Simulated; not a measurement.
Consider the energy of one form of TaSe2 over another. The value is E(A) − E(B), in meV per atom.

A: TaSe2 (R3m), 3 atoms in the cell; this is a structure built by hand that this text hasn't matched to a measured one; metallic (partly filled levels) with PBE, k-point mesh 12×12×12 on the run's own vectors.
```yaml
crystal:
  lattice:
    - [-1.71148, 2.96438, 0.00000]
    - [-3.42297, 0.00000, 0.00000]
    - [-1.71148, 0.98813, 6.27003]
  atoms:
    - { symbol: Ta, position: [0.99991, 0.99991, 0.00026] }
    - { symbol: Se, position: [0.24403, 0.24403, 0.26791] }
    - { symbol: Se, position: [0.42275, 0.42275, 0.73174] }
```

B: TaSe2 (P6₃/mmc), 6 atoms in the cell; this is a cell whose start was taken from, or built on, an entry of a structure database, and that this text hasn't matched to a measured one; metallic (partly filled levels) with PBE, k-point mesh 12×12×4 on the run's own vectors.
```
TaSe2
1.0
    3.42525     0.00000     0.00000
   -1.71263     2.96635     0.00000
    0.00000     0.00000    12.36435
Ta Se
2 4
Direct
  0.00000   0.00000   0.25000
  0.00000   0.00000   0.75000
  0.33333   0.66667   0.11425
  0.66667   0.33333   0.61425
  0.33333   0.66667   0.38575
  0.66667   0.33333   0.88575
```

Computed with an electronic-structure code (plane waves, PAW), its PAW set soft_1, cutoff 420 eV. The structures are at rest with PBE+D3(BJ). Neutral cells; Fermi-Dirac smearing of at most 0.05 eV in the solids, energies taken to zero width. Space groups of crystals are read within 0.01 Å. No zero-point or thermal terms. Cells are local rest points, mostly with their start's symmetry. Spin-orbit coupling is left out.

Task: Give the value at the level PBE+D3(BJ).

Result: 3 meV/atom for A less B, too close to call.

The program is a first-principles code.
